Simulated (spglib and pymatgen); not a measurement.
**Ce2In5Pd4 in P2₁/m**

Space group P2₁/m (No. 11); a = 9.7228 Å, b = 4.6674 Å, c = 10.6405 Å, α = γ = 90.00°, β = 102.70°

| atom | site | symmetry | x | y | z |
|---|---|---|---|---|---|
| Ce | 2e | m | 0.3263 | 0.2500 | 0.2966 |
| Ce | 2e | m | 0.2244 | 0.2500 | 0.8892 |
| In | 2e | m | 0.0826 | 0.7500 | 0.3469 |
| In | 2e | m | 0.8329 | 0.2500 | 0.3501 |
| In | 2e | m | 0.4226 | 0.7500 | 0.0790 |
| In | 2e | m | 0.4060 | 0.2500 | 0.6401 |
| In | 2e | m | 0.1181 | 0.7500 | 0.0750 |
| Pd | 2e | m | 0.0168 | 0.2500 | 0.1849 |
| Pd | 2e | m | 0.1227 | 0.2500 | 0.4964 |
| Pd | 2e | m | 0.5738 | 0.2500 | 0.1839 |
| Pd | 2e | m | 0.6290 | 0.2500 | 0.5127 |

Task: Decompose the zone-centre vibrations into irreducible representations and say which are IR or Raman active.

Result: Point group 2/m, 22 atoms in the primitive cell, 66 modes. Γ = 22Ag + 11Bg + 11Au + 22Bu. Acoustic: Au + 2Bu. IR active: 10Au + 20Bu. Raman active: 22Ag + 11Bg. Silent: none. (Labels as in phonopy's character tables, standard setting.)

The structure is the DFT-relaxed one (GGA, GGA+U or r2SCAN) of Materials Project entry mp-604594. Worked out with spglib and pymatgen to 0.01 Å.
